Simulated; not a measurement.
## A series of runs on a (110) slab of Sr (cut from a parent of space group no. 225; 8 atoms in the cell)

```yaml
crystal:
  lattice:
    - [6.16064, 0.00000, 0.00000]
    - [0.00000, 8.71247, 0.00000]
    - [0.00000, 0.00000, 22.43520]
  atoms:
    - { symbol: Sr, position: [0.00000, 0.62500, 0.45220] }
    - { symbol: Sr, position: [0.50000, 0.37500, 0.35658] }
    - { symbol: Sr, position: [0.50000, 0.87500, 0.35658] }
    - { symbol: Sr, position: [0.00000, 0.12500, 0.45220] }
    - { symbol: Sr, position: [0.00000, 0.12500, 0.64342] }
    - { symbol: Sr, position: [0.50000, 0.87500, 0.54780] }
    - { symbol: Sr, position: [0.50000, 0.37500, 0.54780] }
    - { symbol: Sr, position: [0.00000, 0.62500, 0.64342] }
```

Base run A: PBE, PAW files, self-consistent single point.

Its settings: basis.ecutwfc = 420 eV; kpoints.mp_grid.grid = 4 3 1; hamiltonian.xc = pbe; hamiltonian.pseudopotentials = {kind: paw} (the program's default PAW files); scf.occupations.method = fermi_dirac; scf.occupations.width = 0.1 eV.

The starting cell comes from a database of computed structures (which also holds hypothetical and non-ambient phases and stackings), without a prior relaxation at this level. The slab is cut from that crystal, and its faces are unrelaxed. Its lattice was rescaled in the plane by a random factor within 2.5 % of one.

A dash stands where there is no value to compare (another energy zero or no entropy term, no result, no spin, no clean gap, or a mesh too coarse for one). Absolute energies have different zeros for different potentials, functionals, Hubbard and dispersion terms and are not compared across them.

Runs:
- B: hamiltonian.dispersion: default → d3bj [PBE-D3BJ]
- C: hamiltonian.xc: pbe → revpbe; hamiltonian.dispersion: default → d3bj [revPBE-D3BJ]
- D: hamiltonian.dispersion: default → d3bjatm [PBE-D3BJ-ATM]
- E: hamiltonian.dispersion: default → d4 [PBE-D4]

```
run  largest force (eV/Å)  dispersion energy (eV/atom)
---  --------------------  ---------------------------
A                   0.107                            –
B                   0.141                       -0.124
C                   0.097                       -0.211
D                   0.141                       -0.122
E                   0.133                       -0.092
```

Run B against A: The largest force goes from 0.107 to 0.141 eV/Å.

Run C against A: The largest force goes from 0.107 to 0.097 eV/Å.

Keys are those of the program.
